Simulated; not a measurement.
**What Pb2C (model cell, started as cuprite) distorts into**

Aim: this structure of Pb2C (model cell, started as cuprite) is to be tested for unstable modes, and one is followed downhill.

Program: an electronic-structure code. Level of theory: DFT PBEsol, scalar-relativistic, plane waves, PAW. Results are calculated unless marked as measured.

The structure was built from a prototype and need not be the compound's stable phase.

### Step 1. The starting structure

Symmetry: Pn-3m, No. 224, cubic system. Conventional cell: a = 5.312 Å, b = 5.312 Å, c = 5.312 Å, α = 90.00°, β = 90.00°, γ = 90.00°. Nearest to C lie 4 Pb at 2.30 Å. Nearest to Pb lie 2 C at 2.30 Å. Farther neighbours are not listed.

### Step 2. Response at finite wavevector

The cell comes from relaxations at this level that are not shown. Stability and thermal properties need the whole zone. Linear response on a 2×2×2 q mesh gives force constants as far as a supercell of that size would.

The input, input.yaml:

```yaml
crystal:
  lattice:
    - [5.3121165119, 0.0, 0.0]
    - [0.0, 5.3121165119, 0.0]
    - [0.0, 0.0, 5.3121165119]
  atoms:
    - { symbol: C, position: [0.0, 0.0, 0.0] }
    - { symbol: C, position: [0.5, 0.5, 0.5] }
    - { symbol: Pb, position: [0.25, 0.25, 0.25] }
    - { symbol: Pb, position: [0.75, 0.75, 0.25] }
    - { symbol: Pb, position: [0.75, 0.25, 0.75] }
    - { symbol: Pb, position: [0.25, 0.75, 0.75] }
kpoints:
  mp_grid: { grid: [6, 6, 6] }
hamiltonian:
  xc: pbesol
scf:
  occupations: { method: methfessel_paxton, width: 0.15 }
output:
  eigenvalues: true
phonons:
  method: dfpt
  qmesh: [2, 2, 2]
  temperatures: { t_max: 1000, t_step: 50 }
  qpath:
    path:
      - [[0.0, 0.0, 0.0], [0.0, 0.5, 0.0], [0.5, 0.5, 0.0], [0.0, 0.0, 0.0], [0.5, 0.5, 0.5], [0.0, 0.5, 0.0]]
      - [[0.5, 0.5, 0.5], [0.5, 0.5, 0.0]]
    npoints: 10
```

Launch:

```console
$ dft run input.yaml --threads 8 --pin off --max-ram 14336MiB --backend cpu --events-out ev --progress --plain --runs-dir out
```

Numbers of over 12 decimals in the logs are rounded to 6 here.

The program printed:

```text
Warning: phonons: the dynamical matrix that this run interpolates holds no multipole term above the dipole-dipole one, and a site of this crystal is no centre of inversion, so its interpolated transverse optical and acoustic branches and sound speeds can stay off near Gamma, and the density of states and the thermodynamics with them. What a run solves at a wave vector of phonons.qpoints, Gamma apart, where the deck admits one, is free of this, and under fd what a larger phonons.supercell samples
Engine: dft, aarch64-unknown-linux-gnu
Pseudopotentials: kind: paw
Pseudopotential: C, paw, valence charge 4, recommended cutoff 420 eV (normal), C.paw
Pseudopotential: Pb, paw, valence charge 14, recommended cutoff 420 eV (normal), Pb.paw
Functional definition: PBEsol
  exchange = pbesol_x
  correlation = pbesol_c
Crystal: 6 atoms, lattice volume = 149.900 Å³
Basis set: ecut = 420 eV, 2945 PW (Γ), exchange–correlation on 72×72×72 points (8 copies of the dense FFT grid, shifted against one another)
Bands: 39, of which v1, the nominal top of the filled ones, is band 32 counted from 1 (31 counted from 0)
Symmetry: 48 space group operations
k-points: 20 of 216
Non-local potential: C, projectors of the file, l = 0: 2, l = 1: 2, l = 2: 1
Non-local potential: Pb, projectors of the file, l = 0: 2, l = 1: 2, l = 2: 2, l = 3: 2
PAW form: soft (Blöchl's): semilocal exchange-correlation on the pseudo side does not see the compensation charge
PAW frozen core: C, regenerated for the run's functional, and the local potential with it (the file was generated under x = pbe(κ = 0.804, μ = 0.219515), c = pbe(β = 0.066725))
PAW frozen core: Pb, regenerated for the run's functional, and the local potential with it (the file was generated under x = pbe(κ = 0.804, μ = 0.219515), c = pbe(β = 0.066725))
PAW one-centre angular grid: C, 110 points (default); XC on 64 Gauss nodes
PAW one-centre angular grid: Pb, 590 points (default); XC on 64 Gauss nodes
Initial density: superposition of atomic densities (neutral atoms: chi_scale 0, normalization atom), corrected by the library's trained network
Initial wavefunctions: pseudopotential atomic-orbital guess
Functional: x = pbesol(κ = 0.804, μ = 0.123457), c = pbesol(β = 0.046)
SCF iter   1: F=—  HF=-47504.247954 eV  |F-HF|=—  |Δ(HF+E_count)|=         —  Δρ=1.11e-2  dr2=3.35e-1  ethr=1.77e-3  ⟨swp⟩=9.7  Hψ=3668  notcnv=0
preconditioner: auto → Resta (q_TF=auto, 2.367 Å⁻¹)  ε∞=3.7  [insulator: Δε(μ)=0.137 eV  Ē_g=14.640 eV  σ=0.150 eV  W_gap=0.59  n_scr=32 (ndim 8)  ℏωp=24.3 eV  f_vac=0.000  D(μ)=3.03/eV (n_scr^D=18)  ε∞_Penn≈3.7]
SCF iter   2: F=—  HF=-47504.187937 eV  |F-HF|=—  |Δ(HF+E_count)|=   6.00e-2  S|Δr|=    0.00e0  Δρ=3.50e-3  dr2=3.39e-2  ethr=5.24e-4  ⟨swp⟩=1.6  Hψ=979  notcnv=0
preconditioner: auto → Kerker (q_TF=auto, 2.367 Å⁻¹)  [metal: Δε(μ)=0.020 eV  Ē_g=14.636 eV  σ=0.150 eV  W_gap=0.11  n_scr=32 (ndim 8)  ℏωp=24.3 eV  f_vac=0.000  D(μ)=4.08/eV (n_scr^D=26)]
SCF iter   3: F=—  HF=-47504.182442 eV  |F-HF|=—  |Δ(HF+E_count)|=   5.50e-3  S|Δr|=    0.00e0  Δρ=6.97e-4  dr2=3.67e-4  ethr=5.30e-5  ⟨swp⟩=2.0  Hψ=919  notcnv=0
SCF iter   4: F=—  HF=-47504.182615 eV  |F-HF|=—  |Δ(HF+E_count)|=   1.73e-4  S|Δr|=    0.00e0  Δρ=2.08e-4  dr2=1.30e-4  ethr=5.73e-7  ⟨swp⟩=2.6  Hψ=1112  notcnv=0
SCF iter   5: F=—  HF=-47504.182598 eV  |F-HF|=—  |Δ(HF+E_count)|=   1.70e-5  S|Δr|=    0.00e0  Δρ=3.15e-5  dr2=1.65e-6  ethr=2.04e-7  ⟨swp⟩=2.0  Hψ=938  notcnv=0
SCF iter   6: F=—  HF=-47504.182598 eV  |F-HF|=—  |Δ(HF+E_count)|=   7.14e-7  S|Δr|=    0.00e0  Δρ=8.13e-6  dr2=1.79e-7  ethr=2.58e-9  ⟨swp⟩=2.5  Hψ=1309  notcnv=0
SCF iter   7: F=—  HF=-47504.182598 eV  |F-HF|=—  |Δ(HF+E_count)|=   1.96e-8  S|Δr|=    0.00e0  Δρ=1.82e-6  dr2=5.80e-9  ethr=2.79e-10  ⟨swp⟩=2.0  Hψ=947  notcnv=0
SCF iter   8: F=—  HF=-47504.182598 eV  |F-HF|=—  |Δ(HF+E_count)|=   1.31e-9  S|Δr|=    0.00e0  Δρ=6.50e-7  dr2=9.28e-10  ethr=9.07e-12  ⟨swp⟩=3.4  Hψ=1638  notcnv=0
SCF iter   9: F=—  HF=-47504.182598 eV  |F-HF|=—  |Δ(HF+E_count)|=  1.46e-10  S|Δr|=    0.00e0  Δρ=1.11e-7  dr2=1.83e-11  ethr=1.45e-12  ⟨swp⟩=2.0  Hψ=932  notcnv=0
SCF iter  10: F=-47504.182598 eV  HF=-47504.182598 eV  |F-HF|=0.00e0  |Δ(HF+E_count)|=  7.28e-12  S|Δr|=    0.00e0  Δρ=3.84e-8  dr2=2.29e-12  ethr=1.00e-12  ⟨swp⟩=12.8  Hψ=4506  notcnv=0
SCF 1 converged in 10 iterations: F = -47504.182598 eV  dr2 = 2.29e-12
  greatest PAW one-centre occupation: 0.979 electrons in one spin orbital (limit 2), on the Pb atom at site 5 (counted from 0), in its partial waves of l = 2
Initial density: read from a saved state, or passed on in memory by an earlier SCF of this step, an earlier step, the calling program or the single point that the run made first
iter 1 solved again at ethr=2.26e-7 eV; its pass at ethr=3.10e-3 eV (dr2=1.45e-4 eV) is discarded
SCF iter   1: F=—  HF=-47504.182598 eV  |F-HF|=—  |Δ(HF+E_count)|=         —  Δρ=2.95e-7  dr2=1.55e-10  ethr=2.26e-7  ⟨swp⟩=4.2  Hψ=6143  notcnv=0
eigensolver tolerance schedule: the retry pair's looser diagonalisation over-reported the residual by 933522.66 of it (diagonalisation noise at an unbounded share of the residual, at the tolerance the schedule requests for it); recorded, not acted on — ethr = c·dr2/N_el stays at c = 1.0e-1
preconditioner: auto → Kerker (q_TF=auto, 2.367 Å⁻¹)  [metal: Δε(μ)=0.038 eV  Ē_g=14.638 eV  σ=0.150 eV  W_gap=0.21  n_scr=32 (ndim 8)  ℏωp=24.3 eV  f_vac=0.000  D(μ)=4.43/eV (n_scr^D=26)]
SCF iter   2: F=—  HF=-47504.182598 eV  |F-HF|=—  |Δ(HF+E_count)|=   8.07e-8  S|Δr|=    0.00e0  Δρ=1.51e-7  dr2=2.96e-11  ethr=1.00e-12  ⟨swp⟩=5.0  Hψ=2597  notcnv=0
SCF iter   3: F=—  HF=-47504.182598 eV  |F-HF|=—  |Δ(HF+E_count)|=  1.46e-11  S|Δr|=    0.00e0  Δρ=1.00e-7  dr2=1.32e-11  ethr=1.00e-12  ⟨swp⟩=7.5  Hψ=2448  notcnv=0
SCF iter   4: F=-47504.182598 eV  HF=-47504.182598 eV  |F-HF|=1.46e-11  |Δ(HF+E_count)|=  7.28e-12  S|Δr|=    0.00e0  Δρ=2.63e-8  dr2=1.09e-12  ethr=1.00e-12  ⟨swp⟩=2.5  Hψ=1519  notcnv=0
SCF 2 converged in 4 iterations: F = -47504.182598 eV  dr2 = 1.09e-12
phonons: the bands overlap, so this run is a metal and interpolates without the dipole-dipole term. If the crystal is really an insulator or semiconductor, its LO-TO splitting is missing
NSCF: frozen V_eff on 20 k-points
NSCF: frozen V_eff on 68 k-points
DFPT response loops at q = (0, 0, 0) (fractional): preconditioner auto → Kerker (q_TF=auto, 2.367 Å⁻¹) (partly filled bands, converged f_vac=0.000); β = 1.00, the filter's whole step (`scf.mixing.beta` (0.50) is not read by the response loops under this deck's `scf.mixing.preconditioner`; to damp them name `kerker` or `kerker_dos`, under which they read `scf.mixing.beta`, and type it under 1.00, their step now; both keys bind the ground state too); Broyden in place of MSR1
NSCF: frozen V_eff on 224 k-points
DFPT response loops at q = (0, 0, -0.5) (fractional): mixed as the last ones told, above
NSCF: frozen V_eff on 224 k-points
DFPT response loops at q = (0, -0.5, -0.5) (fractional): mixed as the last ones told, above
NSCF: frozen V_eff on 136 k-points
DFPT response loops at q = (-0.5, -0.5, -0.5) (fractional): mixed as the last ones told, above
SCF converged after 10 iterations
Stability not checked: this state was not tested for a lower state beside it, because cold or Methfessel-Paxton smearing, or corrected tetrahedra, fill the levels in a way that the test cannot read (fill_not_monotonic; see scf.lower_state_search)
Free energy (F): -47504.182598 eV
Harris-Foulkes:  -47504.182598 eV  (|F-HF|=0.00e0)
Internal energy: -47504.173435 eV  (E = F + TS)
E sigma→0 (E₀):  -47504.180308 eV
Entropy (-TS):   -0.009163 eV (-1.527 meV/atom)
Fermi energy:    9.055357 eV
--- Per-component energies (eV) ---
  E_band       = -222.457916
  E_kinetic    = 1321.132690
  E_local      = -4666.187050  (includes V_loc(G=0)·N_el)
  E_nonlocal   = 1465.544050
  E_hartree    = 1831.174273
  E_xc         = -964.257084
  E_vxc        = -640.720960  (∫ρ·V_xc dr)
  E_paw        = -41218.684579  (= ΣΔE_a)
  E_vpaw       = -1364.575349  (= ΣTr[D̂ρ^β])
  E_aug_tail   = 0.000177  (compensation charges beyond the density's cutoff)
  E_ewald      = -5273.186580
  E_core_change = 0.290667  (= ΣΔE_core)
  E_smearing   = -0.009163  (= −TS)
  E_closure    = 0.000000  (closes the sum)
  Σ components = -47504.182598   (vs F -47504.182598, Δ=0.00e0)
--- Band table (eV; the first three rows and the last of 20) ---
  k-point 0: bands = [... 28 lower, 5.6044, 6.4786, 6.4786, 10.4548, 10.4548, 10.4548, 10.8743, 10.8743, ... 3 higher]
  k-point 1: bands = [... 28 lower, 6.4486, 6.6575, 6.9642, 9.8998, 9.8998, 10.2469, 10.2534, 11.2753, ... 3 higher]
  k-point 2: bands = [... 28 lower, 7.1825, 7.6105, 8.2036, 9.0980, 9.5106, 9.5106, 9.6376, 11.0742, ... 3 higher]
  k-point 19: bands = [... 28 lower, 6.7560, 8.7619, 8.7619, 8.7619, 10.2924, 10.2924, 10.2924, 12.5108, ... 3 higher]
--- Phonons (Γ-DFPT): 2 representative perturbations + reference (Σ response iterations 7) ---
  ASR residual: 3.105e-5 → 0.000e0 eV/Å²; symmetrization residual: 1.555e-6 eV/Å²
  ASR residual per site (eV/Å²): 2.45e-5 2.45e-5 3.10e-5 3.10e-5 3.10e-5 3.10e-5
  Γ frequencies (cm⁻¹): -101.02 -101.02 -101.02 -76.38 -76.38 -76.38 -44.56 -44.56 -44.56 -41.34 -41.34 0.00 0.00 0.00 137.79 353.23 353.23 353.23
--- Phonons (arbitrary-q DFPT): 4 irreducible q on the 2×2×2 mesh ---
  q = [0.0000, 0.0000, 0.0000] (star 1, of the zone-centre solve; hermiticity 6.70e-7, symmetrization 8.71e-13): -101.02 -101.02 -101.02 -76.38 -76.38 -76.38 -44.56 -44.56 -44.56 -41.34 -41.34 0.00 0.00 0.00 137.79 353.23 353.23 353.23
  q = [0.0000, 0.0000, -0.5000] (star 3, 4 solved perturbations in 284 linear systems a pass and spin channel, the states on 112 of 216 k-point pairs; hermiticity 7.82e-7, symmetrization 9.69e-9): -84.21 -84.21 -52.34 -52.34 -50.85 -50.85 -49.27 -49.27 29.50 29.50 61.73 61.73 95.02 95.02 308.64 308.64 407.80 407.80
  q = [0.0000, -0.5000, -0.5000] (star 3, 4 solved perturbations in 284 linear systems a pass and spin channel, the states on 112 of 216 k-point pairs; hermiticity 5.10e-7, symmetrization 4.40e-9): -278.53 -278.53 -59.00 -59.00 -45.33 -45.33 -40.52 -40.52 28.03 28.03 42.88 42.88 86.94 86.94 275.92 275.92 383.61 383.61
  q = [-0.5000, -0.5000, -0.5000] (star 1, 2 solved perturbations in 108 linear systems a pass and spin channel, the states on 68 of 216 k-point pairs; hermiticity 4.53e-7, symmetrization 6.02e-9): -92.95 -92.95 -92.95 -40.72 -40.72 -40.72 -37.37 -37.37 30.57 30.57 30.57 139.85 253.06 253.06 253.06 341.96 341.96 341.96
  sum rule: each row above includes the acoustic sum rule's correction from the zone centre's row sums; it moved no ω² by more than (0.74 cm⁻¹)²
  mesh force constants: q→R imaginary residual 3.41e-17; ASR residual 3.105e-5 → 0.000e0 eV/Å²; symmetrization residual 6.217e-15 eV/Å²
  interpolated dispersion: 62 rows × 18 modes
  density of states and harmonic sums: on the 12×12×12 q-mesh, interpolated from the force constants of a 2×2×2 supercell (no non-analytic term)
  largest difference from the sums on the solved wave vectors: F 1.77e-1 eV, S 2.32e-4 and C_V 6.76e-5 eV/K
  zero-point energy: 0.104013 eV/cell   skipped modes (ω ≤ 0): 693, of them read as no rigid motion or as one in doubt: 690 (8.098e0 modes/cell left out, lowest -278.53 cm⁻¹)   left out of the sums: 4.50e-1 of the cell's modes: C_V's classical limit lies that fraction below 3 k_B per atom; for a crystal, a wire or a layer, F and S can be off by more, and a phonons.interpolated_qmesh denser along its periods is the remedy for the sampling
```

It took 89 s on 8 threads of Arm Neoverse V2, shared host; peak memory 2 GiB; 11 min of CPU time.

In the SCF lines HF is the Harris–Foulkes energy and dr2 the Hartree energy of the density residual, in eV; the loop may stop once dr2 is under the threshold and the program's other checks hold. Hψ counts applications of the Hamiltonian.

This step gave:

| Property | Result |
| --- | --- |
| volume per atom | 24.98 Å³ |
| gap on the k-mesh | 0 eV |
| sum-rule residual before enforcement | 3.10e-5 eV/Å² |
| lowest frequency on the path | -278.5 cm⁻¹ |
| point group | m-3m |
| highest frequency on the path or at a solved wavevector | 418.3 cm⁻¹ |
| highest optical mode at the zone centre (no LO-TO term) | 353.2 cm⁻¹ |
| lowest optical zone-centre mode | -101.0 cm⁻¹ |
| lowest mode on the q mesh (acoustic modes at Γ apart) | -278.5 cm⁻¹ |

Frequencies (cm⁻¹) solved at each irreducible wavevector; negative means imaginary. Frequencies by wavevector, by row:

```tsv
q in reciprocal lattice units	star	mode 1	mode 2	mode 3	mode 4	mode 16	mode 17	mode 18
0 0 0	1	-101	-101	-101	-76.4	353.2	353.2	353.2
0 0 -0.5	3	-84.2	-84.2	-52.3	-52.3	308.6	407.8	407.8
0 -0.5 -0.5	3	-278.5	-278.5	-59	-59	275.9	383.6	383.6
-0.5 -0.5 -0.5	1	-93	-93	-93	-40.7	342	342	342
```

Interpolated from a 2×2×2 q mesh. Phonon branches along the path, in cm⁻¹:

```tsv
point	branch 1	branch 2	branch 3	branch 4	branch 15	branch 16	branch 17	branch 18
Γ	-101	-101	-101	-76	138	353	353	353
halfway	-101	-101	-58	-54	186	350	382	382
X	-84	-84	-52	-52	309	309	408	408
halfway	-197	-197	-56	-56	276	276	403	403
M	-278	-278	-59	-59	276	276	384	384
halfway	-157	-153	-58	-54	206	326	393	398
Γ	-101	-101	-101	-76	138	353	353	353
halfway	-153	-119	-119	-51	158	377	378	378
R	-93	-93	-93	-41	253	342	342	342
halfway	-197	-136	-84	-59	177	351	358	407
X	-84	-84	-52	-52	309	309	408	408
jump to R	-93	-93	-93	-41	253	342	342	342
halfway	-178	-178	-79	-50	253	320	378	378
M	-278	-278	-59	-59	276	276	384	384
```

Symmetry leaves 4 wavevectors to solve. The lowest mode among them, the acoustic zeros apart, lies at q = (0, -0.5, -0.5) and is imaginary, 278.5i cm⁻¹, so the energy falls along it.

### Step 3. The mode frozen in, largest atomic shift 0 Å

The mode followed lies at q = (0, -0.5, -0.5) with frequency 278.5i cm⁻¹ and is 2-fold degenerate, the softest among the wavevectors solved. At small amplitude the distorted cell has space group no. 16 by a symmetry search on the positions. The undistorted cell that holds it gives the zero of energy on the same k mesh.

System of this step: Pb2C (model cell, started as cuprite). Symmetry: Pn-3m, No. 224, cubic system. The conventional cell has a = 5.312 Å, b = 5.312 Å, c = 5.312 Å, α = 90.00°, β = 90.00°, γ = 90.00°. Nearest to C lie 4 Pb at 2.30 Å. Pb has 2 C at 2.30 Å nearest. Farther neighbours are not listed.

The input, input.yaml:

```yaml
crystal:
  lattice:
    - [-5.3121165119, 0.0, 0.0]
    - [0.0, -5.3121165119, -5.3121165119]
    - [0.0, -5.3121165119, 5.3121165119]
  atoms:
    - { symbol: C, position: [0.0, 1.0, 0.0] }
    - { symbol: C, position: [0.0, 0.5, 0.5] }
    - { symbol: C, position: [0.5, 0.0, 0.5] }
    - { symbol: C, position: [0.5, 0.5, 0.0] }
    - { symbol: Pb, position: [0.75, 0.25, 0.5] }
    - { symbol: Pb, position: [0.75, 0.75, 0.0] }
    - { symbol: Pb, position: [0.25, 1.0, 0.25] }
    - { symbol: Pb, position: [0.25, 0.5, 0.75] }
    - { symbol: Pb, position: [0.25, 1.0, 0.75] }
    - { symbol: Pb, position: [0.25, 0.5, 0.25] }
    - { symbol: Pb, position: [0.75, 0.75, 0.5] }
    - { symbol: Pb, position: [0.75, 0.25, 0.0] }
kpoints:
  mp_grid: { grid: [6, 4, 4] }
hamiltonian:
  xc: pbesol
scf:
  occupations: { method: methfessel_paxton, width: 0.15 }
output:
  forces: true
  stress: true
  eigenvalues: true
```

The program printed:

```text
[...]
Crystal: 12 atoms, lattice volume = 299.801 Å³
Basis set: ecut = 420 eV, 5913 PW (Γ), exchange–correlation on 72×108×108 points (8 copies of the dense FFT grid, shifted against one another)
Bands: 77, of which v1, the nominal top of the filled ones, is band 64 counted from 1 (63 counted from 0)
Symmetry: 32 space group operations
[...]
k-points: 24 of 96
[...]
k-point 0: bands = [... 60 lower, 6.8882, 7.7543, 7.7543, 10.4666, 10.4666, 10.4672, 10.7534, 10.7534, ... 9 higher]
  k-point 1: bands = [... 60 lower, 7.5305, 7.8090, 8.3387, 9.5042, 9.6627, 9.8810, 9.9886, 10.1128, ... 9 higher]
  k-point 2: bands = [... 60 lower, 7.6830, 7.6830, 9.1095, 9.1095, 9.1344, 9.1344, 9.6636, 9.6636, ... 9 higher]
  k-point 23: bands = [... 60 lower, 7.7577, 7.7577, 7.7577, 7.7577, 10.7549, 10.7549, 10.7549, 10.7549, ... 9 higher]
[key lines of the parts left out:]
SCF converged after 7 iterations
Free energy (F): -95008.366258 eV
Fermi energy:    9.107526 eV
P = ⅓ Tr σ = 0.1049 GPa (1.049 kbar)
```

The job ended after 3.9 s (8 threads; peak memory 1.4 GiB; 29 s of CPU time).

Numbers from this step:

* pressure: 0.1049 GPa
* energy from the undistorted cell: 0 meV/atom

The run ends at a pressure of 0.10 GPa.

### Step 4. The mode frozen in, largest atomic shift 0.22 Å

The atoms are moved along the unstable eigenvector, the largest shift by 0.22 Å, with the cell fixed.

The input, input.yaml:

```yaml
crystal:
  lattice:
    - [-5.3121165119, 0.0, 0.0]
    - [0.0, -5.3121165119, -5.3121165119]
    - [0.0, -5.3121165119, 5.3121165119]
  atoms:
    - { symbol: C, position: [0.0, 1.028260076, -0.0076784792] }
    - { symbol: C, position: [0.0, 0.471739924, 0.5076784792] }
    - { symbol: C, position: [0.5, 0.028260076, 0.5076784792] }
    - { symbol: C, position: [0.5, 0.471739924, -0.0076784792] }
    - { symbol: Pb, position: [0.75, 0.25, 0.4996317583] }
    - { symbol: Pb, position: [0.75, 0.75, 0.0003682417] }
    - { symbol: Pb, position: [0.25, 0.9986447137, 0.25] }
    - { symbol: Pb, position: [0.25, 0.5013552863, 0.75] }
    - { symbol: Pb, position: [0.25, 0.9986447137, 0.75] }
    - { symbol: Pb, position: [0.25, 0.5013552863, 0.25] }
    - { symbol: Pb, position: [0.75, 0.75, 0.4996317583] }
    - { symbol: Pb, position: [0.75, 0.25, 0.0003682417] }
kpoints:
  mp_grid: { grid: [6, 4, 4] }
hamiltonian:
  xc: pbesol
scf:
  occupations: { method: methfessel_paxton, width: 0.15 }
output:
  forces: true
  stress: true
  eigenvalues: true
```

The program printed:

```text
[...]
Crystal: 12 atoms, lattice volume = 299.801 Å³
Basis set: ecut = 420 eV, 5913 PW (Γ), exchange–correlation on 72×108×108 points (8 copies of the dense FFT grid, shifted against one another)
Bands: 77, of which v1, the nominal top of the filled ones, is band 64 counted from 1 (63 counted from 0)
Symmetry: 4 space group operations
[...]
k-point 0: bands = [... 60 lower, 7.0585, 7.6162, 7.7566, 10.2544, 10.3483, 10.3848, 10.8131, 10.8325, ... 9 higher]
  k-point 1: bands = [... 60 lower, 7.6748, 7.7037, 8.3536, 9.4801, 9.6514, 9.8355, 10.1018, 10.2276, ... 9 higher]
  k-point 2: bands = [... 60 lower, 7.7645, 7.7720, 9.0057, 9.0702, 9.3109, 9.4652, 9.5523, 9.7326, ... 9 higher]
  k-point 35: bands = [... 60 lower, 7.5536, 7.7386, 7.9043, 7.9053, 10.6914, 10.7241, 10.9152, 10.9974, ... 9 higher]
[key lines of the parts left out:]
SCF converged after 8 iterations
Free energy (F): -95008.517757 eV
Fermi energy:    9.085315 eV
P = ⅓ Tr σ = 0.5369 GPa (5.369 kbar)
```

Wall time 9.8 s (8 threads); peak memory 1.4 GiB; 75 s of CPU time.

Numbers from this step:

| Item | Value |
| --- | --- |
| pressure | 0.5369 GPa |
| energy from the undistorted cell | -12.75 meV/atom |

The energy, extrapolated to zero smearing, is -12.75 meV/atom against the undistorted cell.

The run ends at a pressure of 0.54 GPa, with forces up to 0.52 eV/Å.

(Part 1 of 2 ends here.)

[Logs are printed without paths, hosts, clocks, repeated set-up lines and the standing remarks that a program may print on its own settings, such as how far it seeks lower states.]

[Hosts, paths, dates, database ids (printed as entryN), source tags and the programs' standing remarks are cut or masked in the printed files.]
